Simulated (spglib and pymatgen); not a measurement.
```
CELL_PARAMETERS angstrom
      5.29184    -2.11257     0.00000
      5.29184     2.11257     0.00000
     -4.83646     0.00000    12.67367
ATOMIC_POSITIONS crystal
  Y  0.39784 0.39784 0.07900
  Y  0.60216 0.60216 0.92100
  Y  0.47764 0.47764 0.62414
  Y  0.52236 0.52236 0.37586
  Y  0.74315 0.74315 0.22769
  Y  0.25685 0.25685 0.77231
  Si 0.04775 0.04775 0.23697
  Si 0.95225 0.95225 0.76303
  Si 0.13186 0.13186 0.54364
  Si 0.86814 0.86814 0.45636
  Si 0.88671 0.88671 0.92438
  Si 0.11329 0.11329 0.07562
  Rh 0.24714 0.24714 0.41614
  Rh 0.75286 0.75286 0.58386
```

Question: Write the same structure as an XYZ file.

Answer: 
```xyz
14
Lattice="5.2918 -2.1126 0.0000 5.2918 2.1126 0.0000 -4.8365 0.0000 12.6737" Properties=species:S:1:pos:R:3 pbc="T T T"
Y      3.8285     0.0000     1.0012
Y      1.9187     0.0000    11.6725
Y      2.0366     0.0000     7.9101
Y      3.7107     0.0000     4.7635
Y      6.7640     0.0000     2.8857
Y     -1.0168     0.0000     9.7880
Si    -0.6407     0.0000     3.0033
Si     6.3879     0.0000     9.6704
Si    -1.2337     0.0000     6.8899
Si     6.9809     0.0000     5.7838
Si     4.9139     0.0000    11.7153
Si     0.8333     0.0000     0.9584
Rh     0.6030     0.0000     5.2740
Rh     5.1442     0.0000     7.3996
```

Coordinates from mp-16225 of the Materials Project (computed, not measured). Analysis: spglib and pymatgen, 0.01 Å.
